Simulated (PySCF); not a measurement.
Gas-phase reaction: Na2Br2 + 2 Cl → 2 NaCl + Br2

Computed with PySCF (xtb for GFN2) and rigid-rotor harmonic-oscillator thermochemistry at 1 bar. † marks an energy on the PBE0/def2-TZVP geometry and frequencies; other levels use their own. CCSD(T) freezes the core. 6-31G* has spherical d functions here. Open shells (unrestricted): Cl (multiplicity 2, electronic degeneracy 6); the rest are closed-shell singlets. GFN2 has no spin-polarisation term. Spin-orbit splitting is ignored; it lowers the true energy and changes the entropy of Cl. B3LYP is the form with VWN-RPA correlation. For Na the outer core is correlated in a valence basis, which is rough. Br: all electrons, no relativistic terms. CCSD(T) isn't extrapolated to the basis-set limit; its ΔH°(298 K) is 7.1 kJ in def2-SVP and -62.3 kJ in def2-TZVPP. The harmonic model lacks anharmonicity and excited electronic states, which grow with temperature; levels with a mode under 35 cm⁻¹ are left out. Soft modes under 120 cm⁻¹ make the harmonic entropy rough for Na2Br2.

ΔH° and ΔS° at 298 K: B3LYP/6-31G* -71 kJ, 15 J/K; BLYP/def2-TZVP† -111 kJ, 14 J/K; CCSD(T)/def2-SVP† 7 kJ, 14 J/K; CCSD(T)/def2-TZVPP† -62 kJ, 14 J/K; GFN2-xTB -159 kJ, 5 J/K.

### Question
With the heat capacities included, give log10 K (1 bar) at 1000, 1400, 1600, 1800, 2500 K from B3LYP/6-31G*, BLYP/def2-TZVP†, CCSD(T)/def2-SVP†, CCSD(T)/def2-TZVPP†, GFN2-xTB.

### Answer
```csv
T (K),B3LYP/6-31G*,BLYP/def2-TZVP†,CCSD(T)/def2-SVP†,CCSD(T)/def2-TZVPP†,GFN2-xTB
1000,4.1,6.2,0.0,3.6,8.2
1400,2.9,4.3,-0.1,2.5,5.7
1600,2.5,3.7,-0.1,2.2,4.8
1800,2.2,3.3,-0.1,1.9,4.2
2500,1.4,2.2,-0.3,1.2,2.7
```
